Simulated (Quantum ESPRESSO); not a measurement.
**Electric field gradients in CsInCl3**

```
CsInCl3
1.0
    0.00000     5.51016     5.51016
    5.51016     0.00000     5.51016
    5.51016     5.51016     0.00000
Cs In Cl
2 2 6
Cartesian
  8.26523   8.26523   8.26523
  2.75508   2.75508   2.75508
  5.51015   5.51015   5.51015
  0.00000   0.00000   0.00000
  2.53599   5.51016   5.51016
  8.48432   5.51015   5.51015
  5.51015   2.53599   5.51016
  5.51015   8.48432   5.51016
  5.51015   5.51015   2.53599
  5.51015   5.51015   8.48432
```
The geometry is a computed Materials Project entry, not a measured one. It is CsInCl3 in Fm-3m; whether this form has been observed was not checked. Stability against distortions was not tested. Forces on the atoms reach 0.15 eV/Å at this level.

Principal values are ordered |Vxx| ≤ |Vyy| ≤ |Vzz|, η = (Vxx − Vyy)/Vzz, and C_Q = eQVzz/h is given by its size. Cores are frozen. Against all-electron runs on small test molecules, this scheme's |Vzz| missed by −3 to −9 % on Cl.

Quadrupole moments taken as inputs (sizes, barn, from the tables of PySCF and pymatgen): ¹³³Cs 0.00343, ¹¹⁵In 0.77, ³⁵Cl 0.0817.

Problem. What do the calculations give at each independent site (field gradients by the PAW reconstruction of the field gradient on a scalar-relativistic PBE ground state (a modified build of Quantum ESPRESSO, JTH datasets), 25 Ha, k-mesh 4×4×4 through Γ)?

Solution. 
```
site                          site symmetry  Vzz (10²¹ V/m²)   η_Q  ∣C_Q∣ (MHz)
----------------------------  -------------  ---------------  ----  -----------
Cs (atoms 1, 2)                        -43m                0     –    0 (¹³³Cs)
In1 (atom 3)                           m-3m                0     –    0 (¹¹⁵In)
In2 (atom 4)                           m-3m                0     –    0 (¹¹⁵In)
Cl (atoms 5, 6, 7, 8, 9, 10)            4mm            12.81  0.00  25.3 (³⁵Cl)
```
